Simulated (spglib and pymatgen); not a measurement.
# Pr2Te4O11: one structure

Pr$_{2}$Te$_{4}$O$_{11}$: monoclinic, a = 12.7113 Å, b = 5.2676 Å, c = 16.4229 Å, α = 90.00°, β = 105.57°, γ = 90.00°.

Question: Compute d for (-1 1 2) and (2 -1 0) and their interplanar angle.

Answer: d(-1 1 2) = 4.338 Å, d(2 -1 0) = 3.993 Å, angle between normals 139.4°; both lie in the zone [2 4 -1].

Question: Give the spacings of the planes (3 -2 0) and (313) and the angle between them.

Answer: d(3 -2 0) = 2.213 Å, d(313) = 2.524 Å, angle between normals 89.9°; both lie in the zone [-2 -3 3].

Question: Compute d for (2 -2 1) and (1 1 -1) and their interplanar angle.

Answer: d(2 -2 1) = 2.355 Å, d(1 1 -1) = 4.771 Å, angle between normals 136.1°; both lie in the zone [134].

The structure is the DFT-relaxed one (GGA, GGA+U or r2SCAN) of Materials Project entry mp-2980. By spglib and pymatgen, symprec 0.01 Å.
